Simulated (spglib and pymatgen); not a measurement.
# Rb$_{2}$InHgCl$_{6}$: a form to analyse

The cell below is in an arbitrary setting: basis, origin, orientation and order of atoms are not standard.

```
Rb2InHgCl6
1.0
    0.00000     5.40800     5.40800
    0.00000     0.00000   -10.81600
   -5.40800     5.40800     0.00000
Cl Hg In Rb
6 1 1 2
Direct
  0.37340   0.83951   0.50914
  0.41988   0.36275   0.98590
  0.37340   0.83951   0.98590
  0.41988   0.36275   0.46266
  0.89664   0.36275   0.98590
  0.89664   0.83951   0.98590
  0.89664   0.10113   0.98590
  0.89664   0.60113   0.98590
  0.89664   0.35113   0.48590
  0.89664   0.85113   0.48590
```

### Question
Find the space group, the conventional cell and the occupied Wyckoff positions.

### Answer
Cubic, point group m-3m, Pearson symbol cF40; the primitive cell holds 10 atoms. Sites, in one of the equivalent choices of origin:

Space group Fm-3m (No. 225); a = 10.8160 Å, b = 10.8160 Å, c = 10.8160 Å, α = 90.00°, β = 90.00°, γ = 90.00°

| atom | site | symmetry | x | y | z |
|---|---|---|---|---|---|
| Rb | 8c | -43m | 0.2500 | 0.2500 | 0.2500 |
| In | 4a | m-3m | 0.0000 | 0.0000 | 0.0000 |
| Hg | 4b | m-3m | 0.5000 | 0.5000 | 0.5000 |
| Cl | 24e | 4m.m | 0.0000 | 0.0000 | 0.2384 |

Coordinates from mp-1113321 of the Materials Project (computed, not measured). Analysis: spglib and pymatgen, 0.01 Å.
